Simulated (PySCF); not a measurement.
Gas-phase reaction: TiCl₄ + HCl + 2 HO₂ → TiOCl₂ + 3 HOCl

Computed with PySCF and rigid-rotor harmonic-oscillator thermochemistry at 1 bar. The comparison is the NASA 1993 polynomial table, which mixes measured and estimated data. After a fit of one offset per element over all species, the range-separated, M06-2X, PBE0/def2-QZVP and CCSD(T)/def2-TZVPP enthalpies, where run, lie to one side of the table for TiOCl₂ (-50 kJ/mol): a fault of the table's entry, another state or a shared error of the levels is possible; this was not checked at source. † marks an energy on the PBE0/def2-TZVP geometry and frequencies. Open shells (unrestricted): HO₂ (multiplicity 2); the rest are closed-shell singlets. The table's entry may be an old estimate for HO₂, TiOCl₂, HOCl (not checked at source).

ωB97X-V/def2-TZVP† gives ΔH°(298 K) = 46.7 kJ.

What does PBE0/def2-SVP† give, and where does the table lie?

PBE0/def2-SVP†: 116.4 kJ. Table: 61.4 kJ.
